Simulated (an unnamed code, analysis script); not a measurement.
# SmClO: anisotropy, cost against accuracy, part 2 of 2

Aim: the energy of SmClO against the direction of its moments, and how it hangs on mesh and method.

unnamed code; PBE with U = 6 eV on Sm f, PAW set soft_2.

So far. Step 4 (Collinear start 3: antiferro q=(0,0,1/2) +-+-): It ends antiferromagnetic, with 4.86 μB on the largest site. Step 5 (Collinear start 4: antiferro +-): It ends antiferromagnetic, with 4.86 μB on the largest site.

The database entry behind the starting cell differs from later determinations by our own check (rounded inner coordinates), so it need not match the best structure at ambient conditions.

In doubt: a part-filled 4f shell, where there is one, can sit in one of many states, so energies may not be the lowest and differences between runs may mislead.

**7. Moments along [001], mesh 3×3×2**

Level of this step: unnamed-code DFT on spinors with self-consistent spin-orbit coupling, moments typed along an axis; PBE+U, PAW default (unnamed code).

Spin–orbit coupling ties the moments to the lattice. One self-consistent run is made for each direction, alike in all else.

input.yaml

```yaml
crystal:
  lattice:
    - [3.982, 0.0, 0.0]
    - [0.0, 3.982, 0.0]
    - [0.0, 0.0, 6.721]
  atoms:
    - { symbol: Sm, position: [0.0, 0.5, 0.17], spin: 4.86, spin_axis: [0.0, 0.0, 1.0] }
    - { symbol: Sm, position: [0.5, 0.0, 0.83], spin: 4.86, spin_axis: [0.0, 0.0, 1.0] }
    - { symbol: Cl, position: [0.0, 0.5, 0.63] }
    - { symbol: Cl, position: [0.5, 0.0, 0.37] }
    - { symbol: O, position: [0.0, 0.0, 0.0] }
    - { symbol: O, position: [0.5, 0.5, 0.0] }
kpoints:
  mp_grid: { grid: [3, 3, 2] }
hamiltonian:
  xc: pbe
  hubbard: { sites: [{ species: Sm, l: f, u_eff: 6.0 }] }
scf:
  occupations: { method: fermi_dirac, width: 0.05 }
  max_iter: 120
  convergence: { dr2_threshold: 1.0e-08 }
basis:
  ecutwfc: 420.0
magnetization:
  noncollinear: true
  spin_orbit: true
output:
  hubbard: { sites: [{ species: Sm, l: f }] }
checkpoint:
  read: start
  write: ck
  compress: false
  write_wavefunctions: false
  write_every: 100000
```

Launch:

```bash
$ dft run input.yaml --threads 2 --pin off --max-ram 5120MiB --backend cpu --events-out ev --progress --plain --runs-dir out
```

Numbers of over 12 decimals in the logs are rounded to 6 here.

Output:

```text
Warning: checkpoint.read: spin treatment differs: saved collinear, current noncollinear; the saved charge density seeds this run and the saved magnetisation is not carried: the magnetisation starts from this deck's starting moments; the saved density holds an absolute magnetisation of 1.0e1 μB; saved orbitals, DFT+U occupations, PAW projector densities and the kinetic-energy density are not carried
Warning: checkpoint.read: this run does not keep the saved density whole: its symmetry group (8 unitary and 8 antiunitary operations, among those of the magnetic group BNS 129.417 as this input orients it) does not hold it: RMS lost 1.79e-2 e/Å³; density tolerance 1.0e-4; the SCF starts from the saved density, and no density that it builds holds that part; to read the state as it was made, give this input the starting moments and other settings that lowered the symmetry of the run that wrote it (that run's record.json, where it wrote one, keeps its input and symmetry notices), where this input takes them, or set crystal.symmetry.detect: [rest of the remark cut]
[...]
band count auto-derived: 86, from the close of a first SCF at 70 (N_el = 58.0; filled up to band 58; 70 by the electrons, moments and atoms)
[...]
Crystal: 6 atoms, lattice volume = 106.570 Å³
Basis set: ecut = 420 eV, 2087 PW (Γ)
Bands: 70, of which v1, the nominal top of the filled ones, is band 58 counted from 1 (57 counted from 0)
Symmetry: 8 space group operations + 8 with time reversal
[...]
k-points: 6 of 18
Projection manifold: j_resolved (fully-relativistic pseudo-atomic orbitals)
[...]
Starting moments: Σ|m| = 9.72 μB on 2 of 6 sites
[...]
SCF iter   1: F=—  HF=-19801.548091 eV  |F-HF|=—  |Δ(HF+E_count)|=         —  Δρ=5.27e-1  dr2=4.98e1  dr2_m=6.79e1  ethr=3.10e-3  |M|=1.29e1 ∫|m|=1.40e1 μB  |m|>n=0.0e0 m-floor=0.0e0 τ_xc=0.0e0 mc-row=0.0e0  β_m=1.00  ⟨swp⟩=5.5  Hψ=1989  notcnv=0
[...]
spin=Noncollinear: Kerker preconditioning applied to the charge; magnetization (m_x, m_y, m_z) channels mix plain (no charge-response kernel on spin).
SCF iter   2: F=—  HF=-19792.118131 eV  |F-HF|=—  |Δ(HF+E_count)|=    9.43e0  Δρ=1.12e-1  dr2=1.11e1  dr2_m=1.50e0  ethr=3.10e-3  |M|=9.96e0 ∫|m|=1.05e1 μB  |m|>n=1.5e-3 m-floor=1.7e-3 τ_xc=1.4e-3 mc-row=1.7e-3  β_m=0.30  ⟨swp⟩=15.5  Hψ=2188  notcnv=0  defer=16
[...]
SCF iter   6: F=—  HF=-19807.908337 eV  |F-HF|=—  |Δ(HF+E_count)|=    1.17e0  Δρ=1.63e-2  dr2=2.57e-1  dr2_m=6.53e-2  ethr=1.30e-4  |M|=9.93e0 ∫|m|=1.05e1 μB  |m|>n=0.0e0 m-floor=0.0e0 τ_xc=2.2e-3 mc-row=0.0e0  β_m=0.30  ⟨swp⟩=7.3  Hψ=1081  notcnv=0  defer=18
[...]
spin-set hold released at iteration 6 (site moments contracting): the magnetisation degrees of freedom join the quasi-Newton model from the next iteration; the mixer history was flushed
SCF iter   7: F=—  HF=-19808.501420 eV  |F-HF|=—  |Δ(HF+E_count)|=   5.93e-1  Δρ=1.22e-2  dr2=9.67e-2  dr2_m=3.63e-2  ethr=1.30e-4  |M|=9.93e0 ∫|m|=1.04e1 μB  |m|>n=0.0e0 m-floor=0.0e0 τ_xc=2.5e-3 mc-row=0.0e0  β_m=0.65  ⟨swp⟩=4.5  Hψ=1012  notcnv=0  defer=26
[...]
SCF iter  33: F=-19809.843846 eV  HF=-19809.843846 eV  |F-HF|=3.01e-9  |Δ(HF+E_count)|=   1.37e-7  Δρ=1.08e-6  dr2=2.75e-9  dr2_m=2.91e-10  ethr=1.72e-11  |M|=9.87e0 ∫|m|=1.01e1 μB  |m|>n=0.0e0 m-floor=0.0e0 τ_xc=1.3e-2 mc-row=0.0e0  ⟨swp⟩=2.8  Hψ=1636  notcnv=0
SCF 1, on 70 bands, converged in 33 iterations: F = -19809.843846 eV; the run's SCF on all bands comes behind
[...]
The result of the SCF on 70 bands, without forces or a stress, told ahead of the SCF on all bands, whose result is the run's:
SCF converged after 33 iterations
Magnetization: |M| = 9.8691 μB,  M = (+0.0000, -0.0000, +9.8691) μB
Absolute magnetization: 10.1244 μB (∫|m|, with the PAW one-centre terms)
  site 0: m = (+0.0000, +0.0000, +4.7864) μB, |m| = 4.7864 μB  (R = 0.95 Å)
  site 1: m = (+0.0000, -0.0000, +4.7864) μB, |m| = 4.7864 μB  (R = 0.95 Å)
  site 2: m = (-0.0000, +0.0000, -0.0136) μB, |m| = 0.0136 μB  (R = 1.28 Å)
  site 3: m = (-0.0000, -0.0000, -0.0136) μB, |m| = 0.0136 μB  (R = 1.28 Å)
  site 4: m = (-0.0000, +0.0000, -0.0422) μB, |m| = 0.0422 μB  (R = 0.95 Å)
  site 5: m = (-0.0000, +0.0000, -0.0422) μB, |m| = 0.0422 μB  (R = 0.95 Å)
Free energy (F): -19809.843846 eV
[...]
Internal energy: -19809.843846 eV  (E = F + TS)
E sigma→0 (E₀):  -19809.843846 eV
Fermi energy:    10.024141 eV
[...]
--- Hubbard shell moments (per corrected site; Tr N, ν in electrons; μ in μ_B) ---
  shell 0: Tr N=5.0870  μ_S=(+0.0000, +0.0000, +4.8842)  μ_L=(-0.0000, -0.0000, -1.8590)  μ=(-0.0000, -0.0000, +3.0253)  ν=0.2457 along (+0.000, -0.000, +1.000)
  shell 1: Tr N=5.0870  μ_S=(-0.0000, -0.0000, +4.8842)  μ_L=(+0.0000, +0.0000, -1.8590)  μ=(+0.0000, +0.0000, +3.0253)  ν=0.2457 along (-0.000, +0.000, +1.000)
--- Band table (eV; the first three rows and the last of 6) ---
  k-point 0: bands = [... 54 lower, 8.7098, 8.7930, 8.8224, 8.9122, 11.2423, 11.3101, 11.3307, 11.4433, ... 8 higher]
  k-point 1: bands = [... 54 lower, 8.4411, 8.5475, 8.6610, 8.7787, 11.2369, 11.3118, 11.3321, 11.4402, ... 8 higher]
  k-point 2: bands = [... 54 lower, 8.1574, 8.1616, 8.4144, 8.6489, 11.2504, 11.2847, 11.4487, 11.4671, ... 8 higher]
  k-point 5: bands = [... 54 lower, 8.2385, 8.3441, 8.4915, 8.7096, 11.2860, 11.2969, 11.4618, 11.4671, ... 8 higher]
Of that result alone: at 4 of the mixer's solves, the last at iteration 22, it left a direction of its history that read negative out of its fit and stepped the other way along it
Bands: 86, of which v1, the nominal top of the filled ones, is band 58 counted from 1 (57 counted from 0)
Projection manifold: j_resolved (fully-relativistic pseudo-atomic orbitals)
[...]
Starting moments: Σ|m| = 9.72 μB on 2 of 6 sites; this step starts from the density that it was given
iter 1 solved again at ethr=2.37e-8 eV; its pass at ethr=3.10e-3 eV (dr2=1.37e-5 eV) is discarded
SCF iter   1: F=—  HF=-19809.843847 eV  |F-HF|=—  |Δ(HF+E_count)|=         —  Δρ=1.07e-6  dr2=2.45e-9  dr2_m=2.91e-10  ethr=2.37e-8  |M|=9.87e0 ∫|m|=1.01e1 μB  |m|>n=0.0e0 m-floor=0.0e0 τ_xc=1.3e-2 mc-row=0.0e0  β_m=0.30  ⟨swp⟩=3.5  Hψ=4077  notcnv=0
[...]
spin=Noncollinear: Resta preconditioning applied to the charge; magnetization (m_x, m_y, m_z) channels mix plain (no charge-response kernel on spin).
SCF iter   2: F=—  HF=-19809.843846 eV  |F-HF|=—  |Δ(HF+E_count)|=   5.05e-7  Δρ=8.52e-7  dr2=1.78e-9  dr2_m=2.18e-10  ethr=4.23e-12  |M|=9.87e0 ∫|m|=1.01e1 μB  |m|>n=0.0e0 m-floor=0.0e0 τ_xc=1.3e-2 mc-row=0.0e0  β_m=0.65  ⟨swp⟩=7.7  Hψ=2006  notcnv=0
SCF iter   3: F=-19809.843846 eV  HF=-19809.843846 eV  |F-HF|=2.62e-9  |Δ(HF+E_count)|=   1.39e-8  Δρ=2.02e-6  dr2=4.12e-9  dr2_m=8.40e-11  ethr=3.07e-12  |M|=9.87e0 ∫|m|=1.01e1 μB  |m|>n=0.0e0 m-floor=0.0e0 τ_xc=1.3e-2 mc-row=0.0e0  ⟨swp⟩=1.0  Hψ=1413  notcnv=0
at 4 of the mixer's solves, all of them in the SCFs whose states led to this one, it left a direction of its history that read negative out of its fit and stepped the other way along it
SCF 2 converged in 3 iterations: F = -19809.843846 eV  dr2 = 4.12e-9
SCF converged after 36 iterations (33 of them on 70 bands)
Magnetization: |M| = 9.8691 μB,  M = (+0.0000, -0.0000, +9.8691) μB
Absolute magnetization: 10.1244 μB (∫|m|, with the PAW one-centre terms)
  site 0: m = (+0.0000, -0.0000, +4.7864) μB, |m| = 4.7864 μB  (R = 0.95 Å)
  site 1: m = (+0.0000, -0.0000, +4.7864) μB, |m| = 4.7864 μB  (R = 0.95 Å)
  site 2: m = (+0.0000, +0.0000, -0.0136) μB, |m| = 0.0136 μB  (R = 1.28 Å)
  site 3: m = (-0.0000, +0.0000, -0.0136) μB, |m| = 0.0136 μB  (R = 1.28 Å)
  site 4: m = (-0.0000, +0.0000, -0.0422) μB, |m| = 0.0422 μB  (R = 0.95 Å)
  site 5: m = (-0.0000, +0.0000, -0.0422) μB, |m| = 0.0422 μB  (R = 0.95 Å)
Free energy (F): -19809.843846 eV
[...]
Internal energy: -19809.843846 eV  (E = F + TS)
E sigma→0 (E₀):  -19809.843846 eV
Fermi energy:    10.024121 eV
[...]
--- Hubbard shell moments (per corrected site; Tr N, ν in electrons; μ in μ_B) ---
  shell 0: Tr N=5.0870  μ_S=(+0.0000, -0.0000, +4.8842)  μ_L=(-0.0000, -0.0000, -1.8589)  μ=(-0.0000, -0.0000, +3.0253)  ν=0.2457 along (+0.000, -0.000, +1.000)
  shell 1: Tr N=5.0870  μ_S=(-0.0000, +0.0000, +4.8842)  μ_L=(+0.0000, -0.0000, -1.8589)  μ=(+0.0000, -0.0000, +3.0253)  ν=0.2457 along (-0.000, +0.000, +1.000)
--- Band table (eV; the first three rows and the last of 6) ---
  k-point 0: bands = [... 54 lower, 8.7098, 8.7930, 8.8224, 8.9121, 11.2423, 11.3101, 11.3307, 11.4433, ... 24 higher]
  k-point 1: bands = [... 54 lower, 8.4410, 8.5474, 8.6609, 8.7787, 11.2369, 11.3118, 11.3321, 11.4402, ... 24 higher]
  k-point 2: bands = [... 54 lower, 8.1574, 8.1616, 8.4143, 8.6489, 11.2504, 11.2847, 11.4486, 11.4671, ... 24 higher]
  k-point 5: bands = [... 54 lower, 8.2384, 8.3441, 8.4914, 8.7096, 11.2860, 11.2969, 11.4618, 11.4671, ... 24 higher]
Occupation matrices written to <dir>
--- Occupation matrices: 2 shells (run DFT+U table (all-electron-ortho-atomic); ε = 2.65e-3) ---
  Sm0 f_4F: site group C4v (4mm)
  Sm0 f_4F spinor Tr n = 5.0870  λ = 0.005 0.005 0.009 0.010 0.012 0.012 0.017 0.018 0.025 0.993 0.995 0.995 0.995 0.995  [2× xz2 0.46 E1/2(0.50) | 4× z3 0.25 E1/2(0.50) | 2× z(x2-y2) 0.52 E3/2(1.00) | x(x2-3y2) 0.27 E1/2(1.00) | 5× z3 0.20 E3/2(0.60)]
  Sm1 f_4F: site group C4v (4mm)
[...]
Tr n, λ and their labels are of the run-group-symmetrised matrices; stabiliser: 16 of 32 elements of G0×{1,Θ} (closed), max defect 3.1e-15 at τ = 5.6e-4
```

Elapsed: 1.7 min, on 2 threads of Arm Neoverse N1, shared host; peak memory 0.89 GiB; 3.3 min of CPU time.

It ends ferromagnetic, with 4.79 μB on the largest site. The orbital moment of Sm no. 1 has a size of 1.9 μB.

Orbital moment of the d or f shell by atom:

```tsv
atom	x (μB)	y (μB)	z (μB)	size
Sm1	0.00	0.00	-1.86	1.86
Sm2	0.00	0.00	-1.86	1.86
```

**8. Moments along [100], mesh 3×3×2**

Changes to input.yaml since step 7:

```diff
@@ -6,4 +6,4 @@
   atoms:
-    - { symbol: Sm, position: [0.0, 0.5, 0.17], spin: 4.86, spin_axis: [0.0, 0.0, 1.0] }
-    - { symbol: Sm, position: [0.5, 0.0, 0.83], spin: 4.86, spin_axis: [0.0, 0.0, 1.0] }
+    - { symbol: Sm, position: [0.0, 0.5, 0.17], spin: 4.86, spin_axis: [1.0, 0.0, 0.0] }
+    - { symbol: Sm, position: [0.5, 0.0, 0.83], spin: 4.86, spin_axis: [1.0, 0.0, 0.0] }
     - { symbol: Cl, position: [0.0, 0.5, 0.63] }
```

Output:

```text
[...]
Crystal: 6 atoms, lattice volume = 106.570 Å³
Basis set: ecut = 420 eV, 2087 PW (Γ)
Bands: 70, of which v1, the nominal top of the filled ones, is band 58 counted from 1 (57 counted from 0)
Symmetry: 4 space group operations + 4 with time reversal
[...]
k-points: 8 of 18
Projection manifold: j_resolved (fully-relativistic pseudo-atomic orbitals)
[...]
k-point 7: bands = [... 54 lower, 8.2956, 8.4622, 8.5335, 8.6816, 11.4714, 11.4983, 11.5174, 11.5745, ... 24 higher]
Occupation matrices written to <dir>
[...]
Sm0 f_4F: site group C4v (4mm)
  Sm0 f_4F spinor Tr n = 5.0940  λ = 0.005 0.006 0.009 0.009 0.011 0.011 0.014 0.018 0.035 0.995 0.995 0.995 0.995 0.995  [8× xz2 0.19 E3/2(0.55) | z(x2-y2) 0.96 E3/2(0.98) | 5× z3 0.20 E3/2(0.52)]
  Sm1 f_4F: site group C4v (4mm)
[...]
[key lines of the parts left out:]
SCF converged after 47 iterations (45 of them on 70 bands)
Magnetization: |M| = 9.8640 μB,  M = (+9.8640, +0.0000, +0.0000) μB
Free energy (F): -19809.988070 eV
Fermi energy:    10.099274 eV
```

Run time: 2.7 min. Hardware: 2 threads; peak memory 0.92 GiB.

It ends ferromagnetic, with 4.79 μB on the largest site. The orbital moment of Sm no. 1 has a size of 1.4 μB.

For the largest orbital moment of the d or f shell, step 7 gave 1.86 μB; this run, with direction [100], gives 1.40 μB (-25 %).

**9. Moments along [110], mesh 3×3×2**

Changes to input.yaml since step 8:

```diff
@@ -6,4 +6,4 @@
   atoms:
-    - { symbol: Sm, position: [0.0, 0.5, 0.17], spin: 4.86, spin_axis: [1.0, 0.0, 0.0] }
-    - { symbol: Sm, position: [0.5, 0.0, 0.83], spin: 4.86, spin_axis: [1.0, 0.0, 0.0] }
+    - { symbol: Sm, position: [0.0, 0.5, 0.17], spin: 4.86, spin_axis: [0.707107, 0.707107, 0.0] }
+    - { symbol: Sm, position: [0.5, 0.0, 0.83], spin: 4.86, spin_axis: [0.707107, 0.707107, 0.0] }
     - { symbol: Cl, position: [0.0, 0.5, 0.63] }
```

Output:

```text
[...]
Crystal: 6 atoms, lattice volume = 106.570 Å³
Basis set: ecut = 420 eV, 2087 PW (Γ)
Bands: 70, of which v1, the nominal top of the filled ones, is band 58 counted from 1 (57 counted from 0)
Symmetry: 4 space group operations + 4 with time reversal
[...]
k-points: 8 of 18
Projection manifold: j_resolved (fully-relativistic pseudo-atomic orbitals)
[...]
k-point 2: bands = [... 54 lower, 8.1679, 8.2920, 8.4244, 8.5322, 11.3716, 11.4363, 11.5204, 11.5632, ... 24 higher]
  k-point 7: bands = [... 54 lower, 8.2917, 8.3926, 8.5220, 8.6391, 11.3735, 11.4777, 11.5081, 11.5163, ... 24 higher]
Occupation matrices written to <dir>
[...]
Sm0 f_4F: site group C4v (4mm)
[...]
Sm1 f_4F: site group C4v (4mm)
[...]
[key lines of the parts left out:]
SCF converged after 41 iterations (38 of them on 70 bands)
Magnetization: |M| = 9.8767 μB,  M = (+6.9839, +6.9839, -0.0000) μB
Free energy (F): -19810.008372 eV
Fermi energy:    10.076568 eV
```

Run time: 2.3 min. Hardware: 2 threads; peak memory 0.92 GiB.

It ends ferromagnetic, with 4.80 μB on the largest site. The orbital moment of Sm no. 1 has a size of 2.1 μB.

Between step 7 and this run (direction [110]) the value for the largest orbital moment of the d or f shell moves from 1.86 μB to 2.10 μB (+13 %).

**10. Moments along [001], mesh 4×4×3**

The anisotropy is a small difference of large sums over k, so the mesh is changed to 4×4×3.

input.yaml, the sections that differ from step 9:

```yaml
crystal:
  lattice:
    - [3.982, 0.0, 0.0]
    - [0.0, 3.982, 0.0]
    - [0.0, 0.0, 6.721]
  atoms:
    - { symbol: Sm, position: [0.0, 0.5, 0.17], spin: 4.86, spin_axis: [0.0, 0.0, 1.0] }
    - { symbol: Sm, position: [0.5, 0.0, 0.83], spin: 4.86, spin_axis: [0.0, 0.0, 1.0] }
    - { symbol: Cl, position: [0.0, 0.5, 0.63] }
    - { symbol: Cl, position: [0.5, 0.0, 0.37] }
    - { symbol: O, position: [0.0, 0.0, 0.0] }
    - { symbol: O, position: [0.5, 0.5, 0.0] }
kpoints:
  mp_grid: { grid: [4, 4, 3] }
# hamiltonian, scf, basis, magnetization, output, checkpoint: as in step 9
```

Output:

```text
[...]
Crystal: 6 atoms, lattice volume = 106.570 Å³
Basis set: ecut = 420 eV, 2087 PW (Γ)
Bands: 70, of which v1, the nominal top of the filled ones, is band 58 counted from 1 (57 counted from 0)
Symmetry: 8 space group operations + 8 with time reversal
[...]
k-points: 12 of 48
[...]
k-point 2: bands = [... 54 lower, 8.3073, 8.4089, 8.4200, 8.5696, 11.2470, 11.2886, 11.4199, 11.4597, ... 24 higher]
  k-point 11: bands = [... 54 lower, 8.3069, 8.3069, 8.3600, 8.3600, 11.3046, 11.3046, 11.4662, 11.4662, ... 24 higher]
Occupation matrices written to <dir>
[...]
Sm0 f_4F: site group C4v (4mm)
[...]
Sm1 f_4F: site group C4v (4mm)
[...]
[key lines of the parts left out:]
SCF converged after 40 iterations (37 of them on 70 bands)
Magnetization: |M| = 9.8691 μB,  M = (+0.0000, -0.0000, +9.8691) μB
Free energy (F): -19809.852273 eV
Fermi energy:    10.007582 eV
```

Wall time 2.9 min (2 threads); peak memory 0.98 GiB.

It ends ferromagnetic, with 4.79 μB on the largest site. The orbital moment of Sm no. 1 has a size of 1.9 μB.

The spin–orbit runs not shown (2) differ from those above in the direction alone.

**11. Spin and orbital moments**

Atoms are numbered from 1 in the order of the input (the log counts from 0); those that repeat these sizes, with either sign, are left out. Spin and orbital moments of the d and f shells:

```tsv
method	basis	mesh	direction	atom	shell spin along it (μB)	orbital moment along it (μB)
self-consistent	PAW	3x3x2	[001]	Sm no. 1	4.884	-1.859
self-consistent	PAW	3x3x2	[100]	Sm no. 1	4.889	-1.397
self-consistent	PAW	3x3x2	[110]	Sm no. 1	4.894	-2.104
self-consistent	PAW	4x4x3	[001]	Sm no. 1	4.884	-1.858
self-consistent	PAW	4x4x3	[100]	Sm no. 1	4.896	-1.95
self-consistent	PAW	4x4x3	[110]	Sm no. 1	4.894	-2.104
```

**12. What came out**

| Quantity | Value |
| --- | --- |
| shell spin of Sm no. 1, moments [100] | 4.90 μB |
| orbital moment of Sm no. 1 along its axis, moments [100] | -1.95 μB |

In words: On Sm no. 1 the orbital moment is opposed to the spin and runs from -2.1 to -1.4 μB over directions and meshes. The open f shell can settle in another orbital filling for each direction, so their energies are not subtracted and no easy axis is named. The runs on the finest mesh spread over 182 meV a cell. Only this order was carried on, and the real compound can order otherwise. Open f shells have many stationary orbital fillings, so these states need not be the lowest.

[Logs and program files are shortened in this print: banners, set-up blocks, solver, clock and traceback lines can be left out without a mark of their own.]

[Logs are printed without paths, hosts, clocks, repeated set-up lines and the standing remarks that a program may print on its own settings, such as how far it seeks lower states.]

[Hosts, paths, dates, database ids (printed as entryN), source tags and the programs' standing remarks are cut or masked in the printed files.]
